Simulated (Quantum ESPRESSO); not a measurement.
**Quantum ESPRESSO run on ZrO₂ (P1, 6 atoms in the cell): self-consistent single point**

Computed with PBEsol, GBRV 1.5 ultrasoft (PBESOL) pseudopotentials (plane waves; Quantum ESPRESSO).

The input file:

```fortran
&control
 calculation = 'scf',
 prefix = 'run',
 outdir = './tmp',
 pseudo_dir = './',
 tprnfor = .true.,
 tstress = .true.,
/
&system
 ibrav = 0,
 celldm(1) = 6.8033353021,
 nat = 6,
 ntyp = 2,
 ecutwfc = 40,
 ecutrho = 320,
 occupations = 'fixed',
 nbnd = 28,
/
&electrons
 conv_thr = 1.0e-11,
/
ATOMIC_SPECIES
Zr    91.2240  zr_pbesol_v1.uspp.F.UPF
O     15.9990  o_pbesol_v1.2.uspp.F.UPF
CELL_PARAMETERS alat
   1.0000000000     0.0000000000     0.0000000000
   0.0000000000     1.0000000000     0.0000000000
   0.0000000000     0.0000000000     1.4513647967
ATOMIC_POSITIONS crystal
Zr    0.0039090000    0.0156300000    0.0064190000
Zr    0.5176480000    0.5013700000    0.5050850000
O     0.0119540000    0.4906890000    0.2940080000
O    -0.0289530000    0.4959630000    0.8156130000
O     0.5023630000   -0.0214890000    0.1913440000
O     0.4930790000    0.0178370000    0.6875320000
K_POINTS automatic
6 6 4  1 1 1
```

Output, abridged:

```
     G-vector sticks info
     --------------------
     sticks:   dense  smooth     PW     G-vecs:    dense   smooth      PW
     Sum        1185     593    177                44257    15703    2541

     bravais-lattice index     =            0
     lattice parameter (alat)  =       6.8033  a.u.
     unit-cell volume          =     457.0274 (a.u.)^3
     number of atoms/cell      =            6
     number of atomic types    =            2
     number of electrons       =        48.00
     number of Kohn-Sham states=           28
     kinetic-energy cutoff     =      40.0000  Ry
     charge density cutoff     =     320.0000  Ry
     scf convergence threshold =      1.0E-11
     mixing beta               =       0.7000
     number of iterations used =            8  plain     mixing
     Exchange-correlation= SLA  PW   PSX  PSC
                           (   1   4  10   8   0   0   0)

     crystal axes: (cart. coord. in units of alat)
               a(1) = (   1.000000   0.000000   0.000000 )
               a(2) = (   0.000000   1.000000   0.000000 )
               a(3) = (   0.000000   0.000000   1.451365 )

     reciprocal axes: (cart. coord. in units 2 pi/alat)
               b(1) = (  1.000000  0.000000  0.000000 )
               b(2) = (  0.000000  1.000000  0.000000 )
               b(3) = (  0.000000  0.000000  0.689007 )

     ./zr_pbesol_v1.uspp.F.UPF
     Pseudo is Ultrasoft + core correction, Zval = 12.0
     Using radial grid of  887 points,  6 beta functions with:
     Q(r) pseudized with  6 coefficients,  rinner =    1.200   1.200   1.200
                                                       1.200   1.200

     ./o_pbesol_v1.2.uspp.F.UPF
     Pseudo is Ultrasoft + core correction, Zval =  6.0
     Using radial grid of  737 points,  5 beta functions with:
     Q(r) pseudized with  8 coefficients,  rinner =    0.900   0.900   0.900
                                                       0.900   0.900

     atomic species   valence    mass     pseudopotential
     Zr               12.00    91.22400     Zr( 1.00)
     O                 6.00    15.99900     O ( 1.00)

     No symmetry found

   Cartesian axes

     site n.     atom                  positions (alat units)
         1        Zr     tau(   1) = (   0.0039090   0.0156300   0.0093163  )
         2        Zr     tau(   2) = (   0.5176480   0.5013700   0.7330626  )
         3        O      tau(   3) = (   0.0119540   0.4906890   0.4267129  )
         4        O      tau(   4) = (  -0.0289530   0.4959630   1.1837520  )
         5        O      tau(   5) = (   0.5023630  -0.0214890   0.2777099  )
         6        O      tau(   6) = (   0.4930790   0.0178370   0.9978597  )

     number of k points=    72
                       cart. coord. in units 2pi/alat
        k(    1) = (   0.0833333   0.0833333   0.0861258), wk =   0.0277778
        k(    2) = (   0.0833333   0.0833333   0.2583775), wk =   0.0277778
        k(    3) = (   0.0833333   0.2500000   0.0861258), wk =   0.0277778
   [... 69 lines left out ...]

     Dense  grid:    44257 G-vectors     FFT dimensions: (  40,  40,  60)

     Smooth grid:    15703 G-vectors     FFT dimensions: (  27,  27,  40)

     Initial potential from superposition of free atoms

     starting charge      47.9961, renormalised to      48.0000

     negative rho (up, down):  1.212E-01 0.000E+00

     Self-consistent Calculation

     iteration #  1     ecut=    40.00 Ry     beta= 0.70
     Davidson diagonalization with overlap
     ethr =  1.00E-02,  avg # of iterations =  2.0

     negative rho (up, down):  1.265E-01 0.000E+00

     total energy              =    -327.05768349 Ry
     estimated scf accuracy    <       2.10086375 Ry

     iteration #  2     ecut=    40.00 Ry     beta= 0.70
     Davidson diagonalization with overlap
     ethr =  4.38E-03,  avg # of iterations =  4.6

     negative rho (up, down):  1.264E-01 0.000E+00

     total energy              =    -327.00376546 Ry
     estimated scf accuracy    <       5.34402528 Ry

     iteration #  3     ecut=    40.00 Ry     beta= 0.70
     Davidson diagonalization with overlap
     ethr =  4.38E-03,  avg # of iterations =  2.9

     negative rho (up, down):  1.269E-01 0.000E+00

     total energy              =    -328.10630031 Ry
     estimated scf accuracy    <       0.03167352 Ry

   [... 11 blocks of this kind left out ...]

     iteration # 15     ecut=    40.00 Ry     beta= 0.70
     Davidson diagonalization with overlap
     ethr =  1.01E-11,  avg # of iterations =  2.0

     negative rho (up, down):  1.294E-01 0.000E+00

     total energy              =    -328.11654771 Ry
     estimated scf accuracy    <          4.2E-10 Ry

     iteration # 16     ecut=    40.00 Ry     beta= 0.70
     Davidson diagonalization with overlap
     ethr =  8.70E-13,  avg # of iterations =  3.3

     negative rho (up, down):  1.294E-01 0.000E+00

     End of self-consistent calculation

          k = 0.0833 0.0833 0.0861 (  1940 PWs)   bands (ev):

   -36.2639 -36.0573 -14.7845 -14.3733 -14.3176 -14.1884 -14.1339 -14.1008
    -6.1966  -5.0792  -4.5965  -4.3371   6.1361   6.5024   6.7482   7.1844
     8.3004   8.4339   9.5737   9.7787  10.0159  10.5646  10.7611  10.9076
    15.3525  15.7025  16.2932  16.5013

          k = 0.0833 0.0833 0.2584 (  1958 PWs)   bands (ev):

   -36.2617 -36.0595 -14.6679 -14.4141 -14.3222 -14.2640 -14.1318 -14.1241
    -5.7732  -5.1334  -4.8299  -4.5533   6.7616   6.9808   7.1377   7.6181
     7.7610   8.0189   8.7817   9.3643  10.1053  10.2645  10.7337  10.8955
    15.5245  15.8840  16.1626  16.5111

   [... 70 blocks of this kind left out ...]

     highest occupied, lowest unoccupied level (ev):    11.0160   15.3525

!    total energy              =    -328.11654771 Ry
     estimated scf accuracy    <          7.7E-12 Ry

     The total energy is the sum of the following terms:
     one-electron contribution =     -53.47290743 Ry
     hartree contribution      =      56.13211507 Ry
     xc contribution           =     -64.50895170 Ry
     ewald contribution        =    -266.26680366 Ry

     convergence has been achieved in  16 iterations

     negative rho (up, down):  1.294E-01 0.000E+00

     Forces acting on atoms (cartesian axes, Ry/au):

     atom    1 type  1   force =    -0.00198648   -0.02736584    0.00067647
     atom    2 type  1   force =     0.00222270    0.02741641   -0.03593678
     atom    3 type  2   force =    -0.00908518   -0.00763445    0.04632712
     atom    4 type  2   force =     0.01145454    0.04366591   -0.03967330
     atom    5 type  2   force =     0.01006185    0.01181521    0.00995285
     atom    6 type  2   force =    -0.01266743   -0.04789724    0.01865364

     Total force =     0.108824     Total SCF correction =     0.000006

     negative rho (up, down):  1.294E-01 0.000E+00
          total   stress  (Ry/bohr**3)                   (kbar)     P=       -3.19
  -0.00017554   0.00001762   0.00000414          -25.82        2.59        0.61
   0.00001762   0.00011679  -0.00020451            2.59       17.18      -30.08
   0.00000414  -0.00020451  -0.00000635            0.61      -30.08       -0.93

   JOB DONE.
```

The run converged in 16 iterations.

The starting cell comes from a database of computed structures (which also holds hypothetical and non-ambient phases and stackings), without a prior relaxation at this level. Its atoms were displaced at random from the sites of space group no. 137. Forces in this geometry exceed 1 eV/Å. The shifted mesh does not hold Γ, so a gap read on it misses any band edge there.

Cost on one core of a shared machine: roughly 3 min.
